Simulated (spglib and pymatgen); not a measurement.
Simulated powder pattern, Co Kα, λ = 1.79026 Å (kinematic, ideal powder, no thermal factors, no anomalous dispersion; the 14 strongest lines at most, above 1 %, up to 2θ = 90°):

| 2θ (°) | I/Imax (%) |
|---|---|
| 22.22 | 8.5 |
| 32.21 | 74 |
| 38.76 | 100 |
| 39.48 | 19 |
| 46.19 | 24 |
| 51.83 | 7.0 |
| 61.83 | 38 |
| 62.35 | 13 |
| 64.72 | 6.5 |
| 71.93 | 8.9 |
| 74.15 | 15 |
| 79.77 | 6.6 |
| 83.15 | 9.7 |
| 89.86 | 11 |

**Question.** Pick the candidate that matches the pattern.
(A) Hg, I-42d (No. 122), a = b = 6.4543 Å, c = 6.6894 Å, α = β = γ = 90.00°
(B) Hg, P2₁/c (No. 14), a = 6.0740 Å, b = 6.4834 Å, c = 6.2467 Å, α = γ = 90.00°, β = 113.49°
(C) Hg, I4/mmm (No. 139), a = b = 4.1394 Å, c = 3.6045 Å, α = β = γ = 90.00°
(D) Hg, P-1 (No. 2), a = 3.3206 Å, b = 3.4103 Å, c = 8.2955 Å, α = 95.86°, β = 96.63°, γ = 115.57°

**Answer.** A, Hg, I-42d (No. 122), a = b = 6.4543 Å, c = 6.6894 Å, α = β = γ = 90.00°

Other candidates: Hg, DFT-relaxed, Materials Project mp-569360; Hg, DFT-relaxed, Materials Project mp-1077098; Hg, DFT-relaxed, Materials Project mp-569289.

Structure: Materials Project mp-1096992, relaxed with DFT. By spglib and pymatgen, symprec 0.01 Å.
